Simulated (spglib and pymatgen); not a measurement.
Space group P2₁3 (No. 198); a = 5.8162 Å, b = 5.8162 Å, c = 5.8162 Å, α = 90.00°, β = 90.00°, γ = 90.00°

```
atom  site  symmetry       x       y       z
----  ----  --------  ------  ------  ------
As      4a       .3.  0.6169  0.6169  0.6169
Ir      4a       .3.  0.9968  0.9968  0.9968
S       4a       .3.  0.3874  0.3874  0.3874
```

In the conventional cell, repeated periodically, the S atom at (0.3874, 0.3874, 0.3874) of the first cell is removed; no atom relaxes.

What space group results, and how do the sites split?

Trigonal, point group 3 (order 3, from 12), Pearson symbol hR11. Sites in one of the equivalent settings:

Space group R3, hexagonal axes (No. 146); a = b = 8.225 Å, c = 10.074 Å, α = β = 90.00°, γ = 120.00°

```json
[
 {"atom": "As", "site": "9b", "symmetry": "1", "x": "0.2554", "y": "0.2446", "z": "0.1277"},
 {"atom": "As", "site": "3a", "symmetry": "3.", "x": "0.0000", "y": "0.0000", "z": "0.6169"},
 {"atom": "Ir", "site": "9b", "symmetry": "1", "x": "0.0021", "y": "0.4979", "z": "0.0011"},
 {"atom": "Ir", "site": "3a", "symmetry": "3.", "x": "0.0000", "y": "0.0000", "z": "0.9968"},
 {"atom": "S", "site": "9b", "symmetry": "1", "x": "0.4084", "y": "0.0916", "z": "0.2042"}
]
```

The structure is the DFT-relaxed one (GGA, GGA+U or r2SCAN) of Materials Project entry mp-1228823. (spglib and pymatgen; tolerance 0.01 Å.)
